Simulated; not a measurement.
Someone proposes this structure and relaxes it. [Al(Me)2(OSiH3)]+, ligands placed rigidly round Al1: trigonal planar.

```xyz
14

Al     0.2510     0.4361    -0.0238
C      2.2462     0.4361    -0.0238
H      2.6547    -0.4805     0.4142
H      2.6536     1.2717     0.5510
H      2.6566     0.5002    -1.0353
C     -0.7470     2.1647    -0.0238
H     -1.8160     1.9990     0.1411
H     -0.6476     2.7054    -0.9680
H     -0.3979     2.8482     0.7551
O     -0.5920    -1.0240    -0.0238
Si    -1.4017    -2.4329     0.0451
H     -2.4842    -2.2669     1.0183
H     -0.4516    -3.4611     0.4696
H     -1.9242    -2.6961    -1.2960
```
Charge +1, spin multiplicity 2.

Level of theory: PBE0/def2-TZVP, unrestricted.

After 37 energy evaluations the energy has fallen by 8.47 kcal/mol and the intended bonds are there, in a shape that is trigonal planar. The end point (C1): very flat minimum (lowest mode 6i cm⁻¹; its symmetry is not resolved).

Final distances Al1–C2 2.095 Å, Al1–C6 1.983 Å, Al1–O10 1.635 Å; angles at Al1 106, 119, 135°.

At the end point <S²> = 0.76. Bonds are judged by distance (1.2 times the sum of covalent radii, 1.32 for bridging hydrogen, 1.5 where pieces are held stiffly; atoms across a flat four-ring of two O, N, S or halogen bridges, and doubly bridged s-block atoms, are not joined).
